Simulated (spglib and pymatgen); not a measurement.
Space group Fm-3m (No. 225); a = b = c = 12.2556 Å, α = β = γ = 90.00°

```json
[
 {"atom": "Cs", "site": "8c", "symmetry": "-43m", "x": "0.2500", "y": "0.2500", "z": "0.2500"},
 {"atom": "Li", "site": "4b", "symmetry": "m-3m", "x": "0.5000", "y": "0.5000", "z": "0.5000"},
 {"atom": "Nd", "site": "4a", "symmetry": "m-3m", "x": "0.0000", "y": "0.0000", "z": "0.0000"},
 {"atom": "I", "site": "24e", "symmetry": "4m.m", "x": "0.0000", "y": "0.0000", "z": "0.2541"}
]
```

Q: With the formal charges Cs +1, Li +1, Nd +3, I -1, give the electrostatic site potentials and the Ewald energy per formula unit.

A: Ewald energy -61.57 eV per Cs2LiNdI6 (-5941 kJ/mol). Potentials: Cs (8c) -6.33 V, Li (4b) -10.80 V, Nd (4a) -18.30 V, I (24e) 7.46 V (zero of potential: the cell average). This is the point-charge term alone, without repulsion, polarisation or covalency.

Structure: Materials Project mp-1112834, relaxed with DFT. By spglib and pymatgen, symprec 0.01 Å.
